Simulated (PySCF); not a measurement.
Gas-phase reaction: 3 PO2 + 2 H2 = 2 HPO3 + PH2

Energies from PySCF, thermal terms from the rigid-rotor harmonic-oscillator model, ideal gas at 1 bar. † marks an energy on the PBE0/def2-TZVP geometry and frequencies; other levels use their own. Open shells (unrestricted): PO2 (multiplicity 2), PH2 (multiplicity 2); the rest are closed-shell singlets. HPO3, PH2: computed as isolated molecules; such fragments, hydroxides, amides, oligomers or adducts are transient or little studied in the gas.

PBE/def2-SVP gives ΔH°(298 K) = -353 kJ.

Problem. What do BLYP/def2-TZVP†, ωB97X-V/def2-TZVP†, M06-2X/def2-TZVP† give?

Solution. BLYP/def2-TZVP†: -272 kJ; ωB97X-V/def2-TZVP†: -421 kJ; M06-2X/def2-TZVP†: -434 kJ. For scale, ΔH°(298 K) is -353 kJ at this level, -417 kJ at ωB97M-V/def2-TZVP†, and runs from -482 to -272 kJ over the 20 levels computed († marks an energy on the PBE0/def2-TZVP geometry).
